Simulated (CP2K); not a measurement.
Worked example: self-consistent single point of SiO₂ (P4_2/mnm, 6 atoms in the cell) in CP2K.

Level of theory: PBEsol, GPW, DZVP-MOLOPT-SR-GTH basis, GTH-PBE potentials (GTH_POTENTIALS) run with CP2K 2026.2.

```
SiO2
1.0
    4.22222     0.00000     0.00000
    0.00000     4.22222     0.00000
    0.00000     0.00000     2.69697
Si O
2 4
Cartesian
  0.00000   0.00000   0.00000
  2.11111   2.11111   1.34848
  1.29200   1.29200   0.00000
  3.40311   0.81911   1.34848
  0.81911   3.40311   1.34848
  2.93022   2.93022   0.00000
```

Reference input (self-consistent single point, DFT PBE, GPW, DZVP-MOLOPT-SR-GTH basis, GTH-PBE potentials (GTH_POTENTIALS)): CUTOFF = 450 Ry; REL_CUTOFF = 50 Ry; SMEAR/METHOD = FERMI_DIRAC; ELECTRONIC_TEMPERATURE = 580.23 K; KPOINTS/SCHEME = MONKHORST-PACK 5 5 8; GAMMA_CENTERED = T; XC_FUNCTIONAL = PBE; Si/BASIS_SET = DZVP-MOLOPT-SR-GTH-q4; Si/POTENTIAL = GTH-PBE-q4; O/BASIS_SET = DZVP-MOLOPT-SR-GTH-q6; O/POTENTIAL = GTH-PBE-q6; METHOD = GPW. This run's input differs from it in these lines:

```diff
@@ -44,3 +44,6 @@
     &XC
-      &XC_FUNCTIONAL PBE
+      &XC_FUNCTIONAL
+        &PBE
+          PARAMETRIZATION PBESOL
+        &END PBE
       &END XC_FUNCTIONAL
```

The program printed (abridged):

```
 SCF WAVEFUNCTION OPTIMIZATION

  Step     Update method      Time    Convergence         Total energy    Change
     1 NoMix/Diag. 0.40E+00      -     1.65106517       -72.7652913448 -7.28E+01
     2 Broy./Diag. 0.40E+00      -     0.17436199       -67.8005109703  4.96E+00
     3 Broy./Diag. 0.40E+00      -     0.06324650       -71.6447663813 -3.84E+00
     4 Broy./Diag. 0.40E+00      -     0.02134045       -72.1626160885 -5.18E-01
     5 Broy./Diag. 0.40E+00      -     0.00329048       -72.0825603514  8.01E-02
     6 Broy./Diag. 0.40E+00      -     0.00081699       -72.0979834314 -1.54E-02
   [... 2 lines left out ...]
     9 Broy./Diag. 0.40E+00      -     0.00000558       -72.0942537301 -7.86E-05
    10 Broy./Diag. 0.40E+00      -     0.00000256       -72.0942152966  3.84E-05
    11 Broy./Diag. 0.40E+00      -     0.00000075       -72.0941982972  1.70E-05
    12 Broy./Diag. 0.40E+00      -     0.00000007       -72.0941980745  2.23E-07
  *** SCF run converged in    12 steps ***

  Overlap energy of the core charge distribution:               0.00000000162026
  Self energy of the core charge distribution:               -186.62081317227754
  Core Hamiltonian energy:                                     52.75354707449355
  Hartree energy:                                              78.53689703283257
  Exchange-correlation energy:                                -16.76382901121009
  Electronic entropic energy:                                  -0.00000000000000
  Fermi energy:                                                 0.44581266769255

  Total energy:                                               -72.09419807454124
  Total energy (extrapolated to T->0):                        -72.09419807454124

   [... lines left out ...]

 STRESS| Analytical stress tensor [bar]
 STRESS|                        x                   y                   z
 STRESS|      x       -2.84185257610E+04   2.39043861850E-02   2.99644283828E-06
 STRESS|      y        2.39043861850E-02  -2.84185148671E+04   2.97434341852E-06
 STRESS|      z        2.99644283828E-06   2.97434341852E-06  -1.27751084369E+04
 STRESS| 1/3 Trace                                            -2.32040496883E+04
```

The run converged in 12 iterations. Against the reference run the pressure goes from 0.89 to -2.32 GPa, the largest force goes from 0.232 to 0.179 eV/Å and the gap on the mesh goes from 4.966 to 4.902 eV.

The starting cell has typed, rounded lattice constants, without a prior relaxation at this level. Its lattice was rescaled by a random factor within 2.5 % of one. Values carry the incompleteness of an atom-centred basis. The potentials were made for another functional than the one used.
